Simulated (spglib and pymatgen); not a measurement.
## Cu2SiTe3: one structure

```
Cu2SiTe3
1.0
    3.61373    -6.29026     0.00000
    3.61373     6.29026     0.00000
   -2.36169     0.00000     6.85013
Si Cu Te
2 4 6
Direct
  0.68239   0.51507   0.01405
  0.51507   0.68239   0.51405
  0.99153   0.16371   0.99558
  0.16371   0.99153   0.49558
  0.34001   0.83875   0.99761
  0.83875   0.34001   0.49761
  0.37254   0.54318   0.12872
  0.54318   0.37254   0.62872
  0.05052   0.88356   0.12154
  0.88356   0.05052   0.62154
  0.70890   0.21588   0.12606
  0.21588   0.70890   0.62606
```

Compute the reciprocal basis b1, b2, b3 (a_i·b_j = 2π δ_ij).

rows in 1/Å:
```
 0.8694  -0.4994   0.2997
 0.8694   0.4994   0.2997
 0.0000   0.0000   0.9172
```

Zone volume 0.7965 Å⁻³.

Reduce the Γ-centred 4×4×4 Monkhorst–Pack mesh by symmetry and time reversal: how many points are left?

24 of 64.

The structure is the DFT-relaxed one (GGA, GGA+U or r2SCAN) of Materials Project entry mp-675120. Worked out with spglib and pymatgen to 0.01 Å.
